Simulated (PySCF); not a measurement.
Gas-phase reaction: 4 CH₃CF₃ → 3 CH₃CHF₂ + C₂F₆

Method: PySCF energies plus ideal-gas RRHO corrections (1 bar). † marks an energy on the PBE0/def2-TZVP geometry and frequencies; other levels use their own. MP2 freezes the core. 6-31G* has spherical d functions here. All species are closed-shell singlets. B3LYP is the form with VWN-RPA correlation. MP2 isn't extrapolated to the basis-set limit; its ΔH°(298 K) is 179.3 kJ in def2-SVP and 160.6 kJ in def2-TZVPP. The harmonic model lacks anharmonicity and excited electronic states, which grow with temperature; levels with a mode under 35 cm⁻¹ are left out. Internal rotation in CH₃CF₃, CH₃CHF₂, C₂F₆ is treated as a harmonic vibration of one conformer, which makes the entropy rough.

ΔH° and ΔS° at 298 K: B3LYP/6-31G* 164 kJ, 33 J/K; HF/def2-TZVP† 161 kJ, 30 J/K; M06-2X/def2-TZVP† 157 kJ, 30 J/K; MP2/def2-TZVPP† 161 kJ, 30 J/K; PBE/def2-TZVP† 149 kJ, 30 J/K; PBE0/def2-QZVP† 156 kJ, 30 J/K.

### Question
With the heat capacities included, give log10 K (1 bar) at 500, 600, 800, 1200, 2500 K from B3LYP/6-31G*, HF/def2-TZVP†, M06-2X/def2-TZVP†, MP2/def2-TZVPP†, PBE/def2-TZVP†, PBE0/def2-QZVP†.

### Answer
| T (K) | B3LYP/6-31G* | HF/def2-TZVP† | M06-2X/def2-TZVP† | MP2/def2-TZVPP† | PBE/def2-TZVP† | PBE0/def2-QZVP† |
|---|---|---|---|---|---|---|
| 500 | -15.5 | -15.3 | -14.9 | -15.2 | -14.0 | -14.8 |
| 600 | -12.6 | -12.5 | -12.2 | -12.5 | -11.4 | -12.1 |
| 800 | -9.1 | -9.0 | -8.8 | -9.0 | -8.2 | -8.7 |
| 1200 | -5.6 | -5.6 | -5.5 | -5.6 | -5.1 | -5.4 |
| 2500 | -2.0 | -2.0 | -2.0 | -2.0 | -1.8 | -2.0 |
